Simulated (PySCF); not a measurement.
Al(Cl)(H)(SH) (AlClH2S), SMILES [SH][AlH][Cl]. Atoms are numbered in the order given.

```xyz
5

Al    -0.7635    -0.0330     0.0000
Cl     0.3611    -1.7994     0.0000
H     -2.3309    -0.0857     0.0000
S      0.2888     1.8646     0.0000
H      1.4958     1.2715     0.0000
```
Charge 0, spin multiplicity 1.

Geometry optimised at PBE0-D3(BJ)/def2-TZVP. Other conformers were not sampled.

These are TDDFT-CAM-B3LYP/def2-SVPD (PySCF) values and carry that method's errors.

Vertical excitations.  State labels are in the subgroup Cs.

### Question
Give excitation energies, oscillator strengths and character. (An estimate is asked for; the answer gives what the named calculation found.)

### Answer

```
state  symmetry  energy (eV)  λ (nm)      f                                                               main pairs
-----  --------  -----------  ------  -----  -----------------------------------------------------------------------
S1           A'         6.07     204  0.062                                                           HOMO→LUMO 92 %
S2           A"         6.30     197  0.011                     HOMO−1→LUMO 49 %, HOMO→LUMO+2 27 %, HOMO→LUMO+1 17 %
S3           A"         6.32     196  0.016                                       HOMO→LUMO+1 47 %, HOMO−1→LUMO 39 %
S4           A"         6.49     191  0.040                      HOMO→LUMO+2 54 %, HOMO→LUMO+1 26 %, HOMO−1→LUMO 9 %
S5           A'         7.39     168  0.209                                   HOMO−1→LUMO+1 71 %, HOMO−1→LUMO+2 17 %
S6           A"         7.53     165  0.009                                                         HOMO−3→LUMO 89 %
S7           A"         7.55     164  0.007                                                         HOMO−4→LUMO 91 %
S8           A'         7.66     162  0.046                 HOMO−1→LUMO+2 37 %, HOMO−2→LUMO 37 %, HOMO−1→LUMO+1 12 %
S9           A'         7.73     160  0.057                                     HOMO−2→LUMO 55 %, HOMO−1→LUMO+2 27 %
S10          A"         7.92     157  0.021  HOMO→LUMO+3 48 %, HOMO→LUMO+4 15 %, HOMO−2→LUMO+1 10 %, HOMO→LUMO+8 8 %
T1           A'         5.28     235      0                                                           HOMO→LUMO 95 %
T2           A"         5.87     211      0                     HOMO−1→LUMO 44 %, HOMO→LUMO+1 23 %, HOMO→LUMO+2 20 %
T3           A"         6.01     206      0                                       HOMO→LUMO+2 59 %, HOMO−1→LUMO 20 %
T4           A"         6.05     205      0                                       HOMO→LUMO+1 59 %, HOMO−1→LUMO 24 %
```
Triplets are in the Tamm–Dancoff approximation, which puts them higher than full response would, so one can lie above its singlet here.
